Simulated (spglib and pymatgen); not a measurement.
NdTl is taken in the cubic space group Pm-3m (No. 221), the CsCl type structure, Pearson symbol cP2. Cell: a = b = c = 3.887 Å, α = β = γ = 90.00°. Nd on 1a sees 8 Tl at 3.366 Å and 6 Nd at 3.887 Å. Tl on 1b is surrounded by 8 Nd at 3.366 Å and 6 Tl at 3.887 Å. (Neighbours: up to the widest gap in distance over summed covalent radii, below 1.35, at either atom.)

Q: Compute the powder pattern for neutron radiation (λ = 1.5401 Å).

A: Simulated powder pattern, neutron, λ = 1.5401 Å (kinematic, ideal powder, no thermal factors, coherent scattering alone; the 30 strongest lines at most, above 1 %, up to 2θ = 90°):

```csv
2θ (°),d (Å),I/Imax (%),hkl
32.54,2.748,100,(110)
46.69,1.943,26,(200)
58.07,1.587,73,(211)
68.17,1.374,29,(220)
77.59,1.229,49,(310)
86.68,1.122,15,(222)
```

The structure is the DFT-relaxed one (GGA, GGA+U or r2SCAN) of Materials Project entry mp-571405. By spglib and pymatgen, symprec 0.01 Å.
